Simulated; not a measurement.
Input:

Input for the program:
```yaml
crystal:
  periodic: [false, false, false]
  atoms:
    - {symbol: Al, position_ang: [0.00000000, 0.00000000, 0.00000000]}
    - {symbol: Cl, position_ang: [-0.00000000, -0.00000000, -2.00327058]}
    - {symbol: Cl, position_ang: [0.00000000, 0.00000000, 2.00327058]}
basis:
  gaussian:
    orbitals: def2-TZVP
hamiltonian:
  xc: b3lyp
  dispersion: d3bj
total_charge: 1
phonons: {temperatures: {t_min: 298.15, t_max: 298.15, t_step: 100}}
```

### Question
Which total energy does the run end on?

### Answer
-1162.73023 Eh (B3LYP-D3(BJ)/def2-TZVP). The basis has 111 functions.
